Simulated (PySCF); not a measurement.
Gas-phase reaction: 3 GeI4 + GeH4 ⇌ 4 GeI2 + 4 HI

Method: PySCF energies (xtb for GFN2) plus ideal-gas RRHO corrections (1 bar). † marks an energy on the PBE0/def2-TZVP geometry and frequencies; other levels use their own. All species are closed-shell singlets. B3LYP is the form with VWN-RPA correlation. I: scalar-relativistic def2 core potential, no spin-orbit coupling. Ge: all electrons, no relativistic terms.

| level | ΔH°(298 K), kJ |
|---|---|
| B3LYP/def2-TZVP† | (withheld) |
| GFN2-xTB | (withheld) |
| PBE/def2-TZVP† | 362 |
| PBE0/def2-QZVP† | 437 |
| LDA/def2-TZVP† | 503 |

**Question.** Complete the blanks.

**Answer.** 
- B3LYP/def2-TZVP†, ΔH°(298 K), kJ: 302
- GFN2-xTB, ΔH°(298 K), kJ: 36
